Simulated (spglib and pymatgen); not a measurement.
Here is the system:

```
CELL_PARAMETERS angstrom
      1.69261     0.97723     6.17538
     -1.69261     0.97723     6.17538
      0.00000    -1.95446     6.17538
ATOMIC_POSITIONS crystal
  K  0.00000 0.00000 0.00000
  Tm 0.50000 0.50000 0.50000
  O  0.22796 0.22796 0.22796
  O  0.77204 0.77204 0.77204
```

**Question.** Reduce this cell to its standard setting and name the space group.

**Answer.** Trigonal, point group -3m, Pearson symbol hR4; the primitive cell holds 4 atoms. Sites, in one of the equivalent choices of origin:

Space group R-3m, hexagonal axes (No. 166); a = b = 3.3852 Å, c = 18.5261 Å, α = β = 90.00°, γ = 120.00°

```json
[
 {"atom": "K", "site": "3a", "symmetry": "-3m", "x": "0.0000", "y": "0.0000", "z": "0.0000"},
 {"atom": "Tm", "site": "3b", "symmetry": "-3m", "x": "0.0000", "y": "0.0000", "z": "0.5000"},
 {"atom": "O", "site": "6c", "symmetry": "3m", "x": "0.0000", "y": "0.0000", "z": "0.2280"}
]
```

Structure: Materials Project mp-753774, relaxed with DFT. Analysis: spglib and pymatgen, 0.01 Å.
